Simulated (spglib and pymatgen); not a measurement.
Space group P6/mmm (No. 191); a = b = 5.4539 Å, c = 7.6799 Å, α = β = 90.00°, γ = 120.00°

```tsv
atom	site	symmetry	x	y	z
Ce	1b	6/mmm	0.0000	0.0000	0.5000
Ce	1a	6/mmm	0.0000	0.0000	0.0000
B	2d	-6m2	0.3333	0.6667	0.5000
Pt	2c	-6m2	0.3333	0.6667	0.0000
Pt	6i	2mm	0.5000	0.5000	0.2993
```

In the conventional cell, repeated periodically, the Pt atom at (0.3333, 0.6667, 0.0000) of the first cell is removed; no atom relaxes.

Question: What space group results, and how do the sites split?

Answer: Hexagonal, point group -6m2 (order 12, from 24), Pearson symbol hP11. Geometry alone; nothing is said of energy. Sites in one of the equivalent settings:

Space group P-6m2 (No. 187); a = b = 5.454 Å, c = 7.680 Å, α = β = 90.00°, γ = 120.00°

| atom | site | symmetry | x | y | z |
|---|---|---|---|---|---|
| Ce | 1b | -6m2 | 0.0000 | 0.0000 | 0.5000 |
| Ce | 1a | -6m2 | 0.0000 | 0.0000 | 0.0000 |
| B | 1d | -6m2 | 0.3333 | 0.6667 | 0.5000 |
| B | 1f | -6m2 | 0.6667 | 0.3333 | 0.5000 |
| Pt | 1e | -6m2 | 0.6667 | 0.3333 | 0.0000 |
| Pt | 6n | .m. | 0.5000 | 0.5000 | 0.2993 |

Coordinates from mp-20051 of the Materials Project (computed, not measured). Worked out with spglib and pymatgen to 0.01 Å.
